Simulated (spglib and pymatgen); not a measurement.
```cif
data_Fe5Y
_chemical_formula_sum 'Y1 Fe5'
_space_group_name_H-M_alt 'P6/mmm'
_space_group_IT_number 191
_space_group_name_Hall '-P 6 2'
_cell_length_a 5.14187
_cell_length_b 5.14187
_cell_length_c 3.91679
_cell_angle_alpha 90.000
_cell_angle_beta 90.000
_cell_angle_gamma 120.000
loop_
_atom_site_label
_atom_site_type_symbol
_atom_site_symmetry_multiplicity
_atom_site_Wyckoff_symbol
_atom_site_fract_x
_atom_site_fract_y
_atom_site_fract_z
_atom_site_occupancy
Y1 Y 1 a 0.00000 0.00000 0.00000 1
Fe1 Fe 2 c 0.33333 0.66667 0.00000 1
Fe2 Fe 3 g 0.50000 0.50000 0.50000 1
```

### Question
Do the factor-group analysis of the Γ-point phonons.

### Answer
Point group 6/mmm, 6 atoms in the primitive cell, 18 modes. Γ = B1g + E2g + 3A2u + B1u + B2u + 4E1u + E2u. Acoustic: A2u + E1u. IR active: 2A2u + 3E1u. Raman active: E2g. Silent: B1g + B1u + B2u + E2u. (Labels as in phonopy's character tables, standard setting.)

The structure is the DFT-relaxed one (GGA, GGA+U or r2SCAN) of Materials Project entry mp-11385. Worked out with spglib and pymatgen to 0.01 Å.
